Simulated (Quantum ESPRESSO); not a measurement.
A self-consistent single point of a (001) slab of Ir (cut from a parent of space group no. 225; 6 atoms in the cell) with Quantum ESPRESSO

Method: PBE, PSlibrary PAW (PBE) pseudopotentials (plane waves; Quantum ESPRESSO).

Input:

```fortran
&control
   calculation = 'scf'
   prefix = 'ir'
   outdir = './work'
   pseudo_dir = './'
   tprnfor = .true.
   tstress = .true.
/
&system
   ibrav = 0
   nat = 6
   ntyp = 1
   ecutwfc = 35
   ecutrho = 350
   occupations = 'smearing'
   smearing = 'marzari-vanderbilt'
   degauss = 0.0073499
/
&electrons
   conv_thr = 1.0d-9
   mixing_beta = 0.5
   mixing_mode = 'local-TF'
/
ATOMIC_SPECIES
Ir   192.2170  Ir.pbe-n-kjpaw_psl.1.0.0.UPF
ATOMIC_POSITIONS alat
Ir   -0.026070000   -0.008471000    2.539191718
Ir   -0.486532000    0.515077000    1.823502156
Ir    0.012656000    0.013199000    3.953934271
Ir   -0.506843000    0.498901000    3.264615367
Ir   -0.000242000   -0.016689000    5.367120522
Ir   -0.492968000    0.497982000    4.666936331
K_POINTS automatic
9 7 1  0 0 0
CELL_PARAMETERS angstrom
   2.725140000     0.000000000     0.000000000
  -2.725140000     2.725140000     0.000000000
   0.000000000     0.000000000    19.634900000
```

Output (repeated stretches shortened):

```
     file Ir.pbe-n-kjpaw_psl.1.0.0.UPF: wavefunction(s)  6P 5D renormalized
     G-vector sticks info
     --------------------
     sticks:   dense  smooth     PW     G-vecs:    dense   smooth      PW
     Sum         749     293    101               109017    27591    5903

     bravais-lattice index     =            0
     lattice parameter (alat)  =       5.1498  a.u.
     unit-cell volume          =     984.0177 (a.u.)^3
     number of atoms/cell      =            6
     number of atomic types    =            1
     number of electrons       =        54.00
     number of Kohn-Sham states=           32
     kinetic-energy cutoff     =      35.0000  Ry
     charge density cutoff     =     350.0000  Ry
     scf convergence threshold =      1.0E-09
     mixing beta               =       0.5000
     number of iterations used =            8  local-TF  mixing
     Exchange-correlation= SLA  PW   PBX  PBC
                           (   1   4   3   4   0   0   0)

     crystal axes: (cart. coord. in units of alat)
               a(1) = (   1.000000   0.000000   0.000000 )
               a(2) = (  -1.000000   1.000000   0.000000 )
               a(3) = (   0.000000   0.000000   7.205098 )

     reciprocal axes: (cart. coord. in units 2 pi/alat)
               b(1) = (  1.000000  1.000000 -0.000000 )
               b(2) = (  0.000000  1.000000  0.000000 )
               b(3) = (  0.000000 -0.000000  0.138791 )

     ./Ir.pbe-n-kjpaw_psl.1.0.0.UPF
     Pseudo is Projector augmented-wave + core cor, Zval =  9.0
     Shape of augmentation charge: PSQ
     Using radial grid of 1277 points,  6 beta functions with:
     Q(r) pseudized with 0 coefficients

     atomic species   valence    mass     pseudopotential
     Ir                9.00   192.21700     Ir( 1.00)

     No symmetry found

   Cartesian axes

     site n.     atom                  positions (alat units)
         1        Ir     tau(   1) = (  -0.0260700  -0.0084710   2.5391917  )
         2        Ir     tau(   2) = (  -0.4865320   0.5150770   1.8235022  )
         3        Ir     tau(   3) = (   0.0126560   0.0131990   3.9539343  )
         4        Ir     tau(   4) = (  -0.5068430   0.4989010   3.2646154  )
         5        Ir     tau(   5) = (  -0.0002420  -0.0166890   5.3671205  )
         6        Ir     tau(   6) = (  -0.4929680   0.4979820   4.6669363  )

     number of k points=   111  Marzari-Vanderbilt smearing, width (Ry)=  0.0073

     Number of k-points >= 100: set verbosity='high' to print them.

     Dense  grid:   109017 G-vectors     FFT dimensions: (  32,  45, 225)

     Smooth grid:    27591 G-vectors     FFT dimensions: (  20,  27, 144)

     Initial potential from superposition of free atoms

     starting charge      53.9991, renormalised to      54.0000

     negative rho (up, down):  5.354E-05 0.000E+00

     Self-consistent Calculation

     iteration #  1     ecut=    35.00 Ry     beta= 0.50
     Davidson diagonalization with overlap
     ethr =  1.00E-02,  avg # of iterations =  1.4

     Threshold (ethr) on eigenvalues was too large:
     Diagonalizing with lowered threshold

     Davidson diagonalization with overlap
     ethr =  2.44E-04,  avg # of iterations =  4.3

     negative rho (up, down):  1.551E-07 0.000E+00

     total energy              =   -4329.06177681 Ry
     estimated scf accuracy    <       0.15964744 Ry

     iteration #  2     ecut=    35.00 Ry     beta= 0.50
     Davidson diagonalization with overlap
     ethr =  2.96E-04,  avg # of iterations =  1.0

     total energy              =   -4329.06969928 Ry
     estimated scf accuracy    <       0.21848744 Ry

     iteration #  3     ecut=    35.00 Ry     beta= 0.50
     Davidson diagonalization with overlap
     ethr =  2.96E-04,  avg # of iterations =  1.0

     negative rho (up, down):  1.707E-07 0.000E+00

     total energy              =   -4329.05857176 Ry
     estimated scf accuracy    <       0.10345942 Ry

   [... 14 blocks of this kind left out ...]

     iteration # 18     ecut=    35.00 Ry     beta= 0.50
     Davidson diagonalization with overlap
     ethr =  2.24E-11,  avg # of iterations =  3.6

     negative rho (up, down):  4.945E-05 0.000E+00

     total energy              =   -4329.06687356 Ry
     estimated scf accuracy    <          6.9E-09 Ry

     iteration # 19     ecut=    35.00 Ry     beta= 0.50
     Davidson diagonalization with overlap
     ethr =  1.27E-11,  avg # of iterations =  2.5

     negative rho (up, down):  4.960E-05 0.000E+00

     End of self-consistent calculation

     Number of k-points >= 100: set verbosity='high' to print the bands.

     the Fermi energy is     8.9474 ev

!    total energy              =   -4329.06687356 Ry
     estimated scf accuracy    <          4.8E-10 Ry
     smearing contrib. (-TS)   =      -0.00016319 Ry
     internal energy E=F+TS    =   -4329.06671036 Ry

     The total energy is F=E-TS. E is the sum of the following terms:
     one-electron contribution =   -1338.31937999 Ry
     hartree contribution      =     722.38822804 Ry
     xc contribution           =    -141.28041817 Ry
     ewald contribution        =     443.05446155 Ry
     one-center paw contrib.   =   -4014.90960179 Ry

     convergence has been achieved in  19 iterations

     negative rho (up, down):  4.960E-05 0.000E+00

     Forces acting on atoms (cartesian axes, Ry/au):

     atom    1 type  1   force =     0.02361695    0.01267659   -0.03064645
     atom    2 type  1   force =    -0.01617339   -0.00998137    0.04080259
     atom    3 type  1   force =    -0.01226386   -0.01348056    0.02271335
     atom    4 type  1   force =     0.00365596    0.00404052   -0.03991679
     atom    5 type  1   force =     0.00381130    0.00824879   -0.02724836
     atom    6 type  1   force =    -0.00264696   -0.00150397    0.03429566

     Total force =     0.090362     Total SCF correction =     0.000086

     negative rho (up, down):  4.960E-05 0.000E+00
          total   stress  (Ry/bohr**3)                   (kbar)     P=      -34.77
  -0.00025834   0.00001508   0.00001075          -38.00        2.22        1.58
   0.00001508  -0.00025630   0.00005836            2.22      -37.70        8.58
   0.00001075   0.00005836  -0.00019448            1.58        8.58      -28.61

   JOB DONE.
```

The run converged in 19 iterations.

The starting cell comes from a database of computed structures (which also holds hypothetical and non-ambient phases and stackings), without a prior relaxation at this level. The slab is cut from that crystal, and its faces are unrelaxed. Its atoms were displaced at random. Spin polarisation is off. Forces in this geometry exceed 1 eV/Å.

Cost on one core of a shared machine: roughly 7 min.
